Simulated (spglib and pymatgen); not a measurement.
# Rb2LiYCl6: one structure

A powder of Rb₂LiYCl₆ is cubic.

Simulated powder pattern, Fe Kα, λ = 1.93735 Å (kinematic, ideal powder, no thermal factors, no anomalous dispersion; the 18 strongest lines at most, above 1 %, up to 2θ = 90°):

| 2θ (°) | I/Imax (%) |
|---|---|
| 18.42 | 33 |
| 30.31 | 83 |
| 35.70 | 21 |
| 37.35 | 77 |
| 43.40 | 100 |
| 47.52 | 11 |
| 53.85 | 37 |
| 57.41 | 7.1 |
| 63.05 | 64 |
| 66.30 | 7.0 |
| 71.54 | 17 |
| 74.61 | 2.7 |
| 75.63 | 26 |
| 79.64 | 22 |
| 82.61 | 4.0 |
| 87.52 | 21 |

Question: Assign Miller indices and find the cell.

Answer: With 1/d² = (h² + k² + l²)/a², the values of sin²θ stand in the ratios 3 : 8 : 11 : 12 : 16 : 19 : 24 : 27 : 32 : 35 : 40 : 43 : 44 : 48 : 51 : 56. Centring F, a = 10.4803 Å, b = 10.4803 Å, c = 10.4803 Å, α = 90.00°, β = 90.00°, γ = 90.00°. Lines: 18.42° (111), 30.31° (220), 35.70° (311), 37.35° (222), 43.40° (400), 47.52° (331), 53.85° (422), 57.41° (511)+(333), 63.05° (440), 66.30° (531), 71.54° (620), 74.61° (533), 75.63° (622), 79.64° (444), 82.61° (711)+(551), 87.52° (642). The structure behind the pattern has space group Fm-3m (No. 225); the lines alone need not fix it.

Structure: Materials Project mp-1110679, relaxed with DFT. (spglib and pymatgen; tolerance 0.01 Å.)
